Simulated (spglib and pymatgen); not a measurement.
Space group P-6m2 (No. 187); a = 4.154 Å, b = 4.154 Å, c = 4.670 Å, α = 90.00°, β = 90.00°, γ = 120.00°

| atom | site | symmetry | x | y | z |
|---|---|---|---|---|---|
| Sr | 1e | -6m2 | 0.6667 | 0.3333 | 0.0000 |
| Cu | 1b | -6m2 | 0.0000 | 0.0000 | 0.5000 |
| Ge | 1d | -6m2 | 0.3333 | 0.6667 | 0.5000 |

What layers does a cut along (101) meet, and what is the surface unit cell?

Surface mesh 4.154 Å × 6.250 Å, angle 109.4°, area 24.49 Å². The stacking repeats (up to a lateral shift) every 2.850 Å. Layers (atoms within 0.1 Å grouped), per mesh:

| layer | height (Å) | atoms | gap to next (Å) |
|---|---|---|---|
| 1 | 0.00 | Cu | 0.47 |
| 2 | 0.47 | Sr | 0.47 |
| 3 | 0.95 | Ge | 1.90 |

Structure: Materials Project mp-1218273, relaxed with DFT. By spglib and pymatgen, symprec 0.01 Å.
